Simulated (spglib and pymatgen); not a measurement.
```yaml
crystal:
  lattice:
    - [4.16967, 0.00000, 0.00000]
    - [-2.08483, 3.61104, 0.00000]
    - [0.00000, 0.00000, 7.15371]
  atoms:
    - { symbol: Ca, position: [0.00000, 0.00000, 0.00000] }
    - { symbol: Al, position: [0.66667, 0.33333, 0.37221] }
    - { symbol: Al, position: [0.33333, 0.66667, 0.62779] }
    - { symbol: Ge, position: [0.33333, 0.66667, 0.26204] }
    - { symbol: Ge, position: [0.66667, 0.33333, 0.73796] }
```

Task: Give the reciprocal lattice vectors (with 2π) and the volume of the Brillouin zone.

Result: rows in 1/Å:
```
1.5069  0.8700  0.0000
0.0000  1.7400  0.0000
0.0000  0.0000  0.8783
```

Zone volume 2.303 Å⁻³.

Task: How many irreducible k-points remain of a Γ-centred 6×6×3 mesh, with time reversal?

Result: 17 of 108.

Task: Which high-symmetry points and path would a band plot use?

Result: This is not unique; one that fits is the path of Hinuma et al. (seekpath, lattice type hP2): Γ–M, M–K, K–Γ, Γ–A, A–L, L–H, H–A, L–M, H–K.

| point | k1 | k2 | k3 |
|---|---|---|---|
| Γ | 0.0000 | 0.0000 | 0.0000 |
| M | 0.5000 | 0.0000 | 0.0000 |
| K | 0.3333 | 0.3333 | 0.0000 |
| A | 0.0000 | 0.0000 | 0.5000 |
| L | 0.5000 | 0.0000 | 0.5000 |
| H | 0.3333 | 0.3333 | 0.5000 |

Structure: Materials Project mp-3862, relaxed with DFT. Worked out with spglib and pymatgen to 0.01 Å.
